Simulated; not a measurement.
Molecule: C₄H₁₁Si (charge -1, singlet). It need not be the lowest isomer of its formula. Whether it binds its extra electron was not tested at this geometry. 
Structure (B3LYP-D3(BJ)/def2-TZVP minimum search):
```
Si
C 1 1.7686
H 2 1.0909 1 119.66
H 2 1.0909 3 112.64 1 148.70
C 1 1.9152 2 112.14 3 -46.87
H 5 1.0929 1 110.46 2 -62.09
H 5 1.0952 6 107.45 1 -120.09
H 5 1.0958 6 108.59 7 -116.18
C 1 1.9152 2 112.14 3 -166.62
H 9 1.0929 1 110.46 2 62.09
H 9 1.0952 10 107.45 1 120.09
H 9 1.0958 10 108.59 11 116.18
C 1 1.9413 2 121.95 3 73.26
H 13 1.0953 1 109.99 2 -58.81
H 13 1.0953 14 107.01 1 -119.45
H 13 1.0990 14 107.99 15 -116.04
```
Charge -1, spin multiplicity 1.

Basis-set convergence of Hartree-Fock and MP2 correlation energies (hartree) with the program. Correlated levels leave the core frozen unless marked. No spin-orbit coupling. Non-relativistic. This anion needs diffuse functions, which these sets lack.

| basis | functions | E(HF) | E(corr, MP2) |
|---|---|---|---|
| cc-pV(D+d)Z | 134 | -446.77704 | -0.70001 |
| cc-pV(T+d)Z | 313 | -446.84872 | -0.86355 |
| cc-pV(Q+d)Z | 614 | ___ | ___ |

### Question
Some entries are withheld; supply them.

### Answer

- cc-pV(Q+d)Z, E(HF): -446.86582
- cc-pV(Q+d)Z, E(corr, MP2): -0.91977
